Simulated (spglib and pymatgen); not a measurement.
Space group I4/mmm (No. 139); a = b = 4.0934 Å, c = 9.9414 Å, α = β = γ = 90.00°

```json
[
 {"atom": "Tm", "site": "2a", "symmetry": "4/mmm", "x": "0.0000", "y": "0.0000", "z": "0.0000"},
 {"atom": "Si", "site": "4e", "symmetry": "4mm", "x": "0.0000", "y": "0.0000", "z": "0.3849"},
 {"atom": "Pd", "site": "4d", "symmetry": "-4m2", "x": "0.0000", "y": "0.5000", "z": "0.2500"}
]
```

Task: List all atoms of the conventional cell.

Result: 10 atoms, in fractional coordinates:

```tsv
atom	x	y	z
Tm	0.0000	0.0000	0.0000
Tm	0.5000	0.5000	0.5000
Si	0.0000	0.0000	0.3849
Si	0.0000	0.0000	0.6151
Si	0.5000	0.5000	0.1151
Si	0.5000	0.5000	0.8849
Pd	0.0000	0.5000	0.2500
Pd	0.0000	0.5000	0.7500
Pd	0.5000	0.0000	0.2500
Pd	0.5000	0.0000	0.7500
```

The structure is the DFT-relaxed one (GGA, GGA+U or r2SCAN) of Materials Project entry mp-571485. Worked out with spglib and pymatgen to 0.01 Å.
